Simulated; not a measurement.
## GdCd: electronic free energy of the static lattice less the lowest against volume, fitted and tested on a withheld row

System: GdCd, 1 Gd and 1 Cd in the cell, space group Pm-3m. From the study “Predicting a coupling of GdCd from a short series in isotropic strain”.

Method: PBEsol with U = 6 eV on Gd f; plane-wave spin-polarised DFT, collinear, default PAW files, exchange couplings from one run's states. Settings shared by all rows: cutoff 420 eV, 10×10×10 k-mesh, Fermi-Dirac occupations, smearing width 0.1 eV, search for lower states off, 10×10×10 mesh for the sums, bands up to c57, PAW set soft 2, starting moments 7.3 0 μB. The run is spin-polarised, with a total moment of 7.76 μB a cell. The program's warnings: filled band counts differ across k points and stability check not made.

Each row is one run; the cell is scaled evenly and the fractional positions agree within 0.0002.

The table, with one value held back (times on 4 threads of Arm Neoverse V1, shared host):

```tsv
volume (Å³/atom)	electronic free energy of the static lattice less the lowest (meV/atom)	time
23.507	34.20	82 s
25.007	0.00	81 s
26.57	?	88 s
28.196	37.66	1.7 min
29.888	97.73	1.8 min
```

Q: Fit the rows given and predict the electronic free energy of the static lattice less the lowest at volume = 26.57 Å³/atom.

**Law.** Energy against volume follows the Birch–Murnaghan form, which is a polynomial in the Eulerian strain: second order (which fixes B′ at 4), a parabola in t = (V/26.57)^(−2/3) − 1. In symbols, E = c0 + c1 t + c2 t², with electronic free energy of the static lattice less the lowest in meV/atom.

**Fit.** Least squares on 4 rows gives c0 = 3.2802, c1 = -493.067 and c2 = 10062.4.

```tsv
volume (Å³/atom)	t	computed	fit	computed − fit
23.507	0.085083	34.20	34.171	0.029
25.007	0.041246	0.00	0.062	-0.062
28.196	-0.038824	37.66	37.591	0.069
29.888	-0.075451	97.73	97.767	-0.037
```

The slope vanishes at t = 0.0245, so the minimum lies at V = 26.57 × (1 + t)^(−3/2) = 25.62 Å³/atom. There B = V d²E/dV² = (4/9)(1 + t)² (d²E/dt²) / V = 58.7 GPa.

**Prediction.** At volume = 26.57 Å³/atom, t = 0, so the law predicts 3.280 meV/atom. The computed value is 3.38 meV/atom, 0.100 above the prediction. The row lies between fitted rows, so this is an interpolation.

[Logs and program files are shortened in this print: banners, set-up blocks, solver, clock and traceback lines can be left out without a mark of their own.]

[Logs are printed without paths, hosts, clocks, repeated set-up lines and the standing remarks that a program may print on its own settings, such as how far it seeks lower states.]

[Hosts, paths, dates, database ids (printed as entryN), source tags and the programs' standing remarks are cut or masked in the printed files.]

[Where a cell is said to come from a database of computed structures, the database is the Materials Project.]
